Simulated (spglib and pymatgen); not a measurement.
## Ba2CuHgO4 in P4/mmm

Space group P4/mmm (No. 123); a = b = 3.9337 Å, c = 9.8276 Å, α = β = γ = 90.00°

```
atom  site  symmetry       x       y       z
----  ----  --------  ------  ------  ------
Ba      2h       4mm  0.5000  0.5000  0.3044
Cu      1b     4/mmm  0.0000  0.0000  0.5000
Hg      1a     4/mmm  0.0000  0.0000  0.0000
O       2g       4mm  0.0000  0.0000  0.2050
O       2e      mmm.  0.0000  0.5000  0.5000
```

In the conventional cell, repeated periodically, the Ba atom at (0.5000, 0.5000, 0.3044) of the first cell is replaced by Sc; no atom relaxes.

Question: Give the symmetry of the changed crystal and its independent sites.

Answer: Tetragonal, point group 4mm (order 8, from 16), Pearson symbol tP8. (No energy is implied.) Sites in one of the equivalent settings:

Space group P4mm (No. 99); a = 3.9337 Å, b = 3.9337 Å, c = 9.8276 Å, α = 90.00°, β = 90.00°, γ = 90.00°

| atom | site | symmetry | x | y | z |
|---|---|---|---|---|---|
| Ba | 1b | 4mm | 0.5000 | 0.5000 | 0.6956 |
| Sc | 1b | 4mm | 0.5000 | 0.5000 | 0.3044 |
| Cu | 1a | 4mm | 0.0000 | 0.0000 | 0.5000 |
| Hg | 1a | 4mm | 0.0000 | 0.0000 | 0.0000 |
| O | 1a | 4mm | 0.0000 | 0.0000 | 0.7950 |
| O | 1a | 4mm | 0.0000 | 0.0000 | 0.2050 |
| O | 2c | 2mm. | 0.0000 | 0.5000 | 0.5000 |

Coordinates from mp-6562 of the Materials Project (computed, not measured). (spglib and pymatgen; tolerance 0.01 Å.)
